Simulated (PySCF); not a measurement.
**Computed properties of Si(CCH)2(H)(OH) (C₄H₄OSi), SMILES C#C[SiH](O)C#C**

C4H4OSi, SMILES C#C[SiH](O)C#C. The structure is a stationary point at TPSSh-D3(BJ)/def2-SVP. The structure was generated by enumeration, and PubChem lists no compound with its InChIKey, so it may never have been made. Other conformers were not sampled. All values are computed for the isolated molecule unless a solvent is named; none is compared with measurement here.

**Structure.** The optimised structure has Cs symmetry. All 24 harmonic modes at TPSSh-D3(BJ)/def2-SVP (PySCF) are real, so it is a minimum. With heavy atoms numbered as in [SiH:1]([OH:2])([C:3]#[CH:4])[C:5]#[CH:6], the shortest bond between them is C3–C4 at 1.220 Å and the longest Si1–C3 at 1.837 Å.

**Vibrations.** The strongest infrared lines (harmonic, unscaled, degenerate partners summed) lie at 886 cm⁻¹ (331 km/mol, H 75 %, Si 15 %, O 10 %), 824 cm⁻¹ (261 km/mol, H 83 %, Si 13 %), 664 cm⁻¹ (118 km/mol, Si 45 %, C 43 %, H 12 %). The softest mode is at 93 cm⁻¹ and the zero-point energy is 38.5 kcal/mol.

**Electronic structure.** r2SCAN/def2-TZVP (PySCF) places the frontier levels at -7.23 and -1.67 eV, a gap of 5.56 eV, and gives a dipole moment of 1.94 D and a mean polarisability of 69.3 bohr³. PBE/def2-TZVP (PySCF) at the same geometry gives -6.99 and -1.91 eV, so its gap is 0.48 eV narrower. An orbital gap is neither the optical nor the fundamental gap.

**Excitations.** TDA-B3LYP/def2-SVPD (PySCF) has S1 at 5.52 eV (225 nm, f = 0.002, dark); the most intense of the 10 singlets computed lies at 6.91 eV (f = 0.13). T1 (TDA) is at 4.71 eV, 0.81 eV under S1. TDA-PBE/def2-SVPD (PySCF) puts S1 at 5.22 eV. No vertical singlet excitation falls in the visible range (under 3.1 eV).

**NMR.** GIAO shifts at PBE0/pcSseg-1 (PySCF) (non-relativistic, atoms alike by connectivity averaged): ¹³C from 89.7 to 104.5 ppm against TMS; ¹H from 1.8 to 4.9 ppm against TMS; ²⁹Si at -60.8 ppm against TMS.

**Solvation.** SMD-PBE0/6-31G* (PySCF) gives -3.8 kcal/mol in water, -2.3 kcal/mol in benzene, -5.8 kcal/mol in ethanol (1 M in both phases, gas-phase geometry); of these solvents ethanol holds the molecule best.
